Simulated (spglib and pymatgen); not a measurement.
CaZn in Cmcm

Space group Cmcm (No. 63); a = 4.2033 Å, b = 11.2011 Å, c = 4.4503 Å, α = β = γ = 90.00°

```
atom  site  symmetry       x       y       z
----  ----  --------  ------  ------  ------
Ca      4c       m2m  0.0000  0.1453  0.2500
Zn      4c       m2m  0.0000  0.4391  0.2500
```

Q: List all atoms of the conventional cell.

A: 8 atoms, in fractional coordinates:

```csv
atom,x,y,z
Ca,0.0000,0.1453,0.2500
Ca,0.0000,0.8547,0.7500
Ca,0.5000,0.3547,0.7500
Ca,0.5000,0.6453,0.2500
Zn,0.0000,0.4391,0.2500
Zn,0.0000,0.5609,0.7500
Zn,0.5000,0.0609,0.7500
Zn,0.5000,0.9391,0.2500
```

Structure: Materials Project mp-30483, relaxed with DFT. By spglib and pymatgen, symprec 0.01 Å.
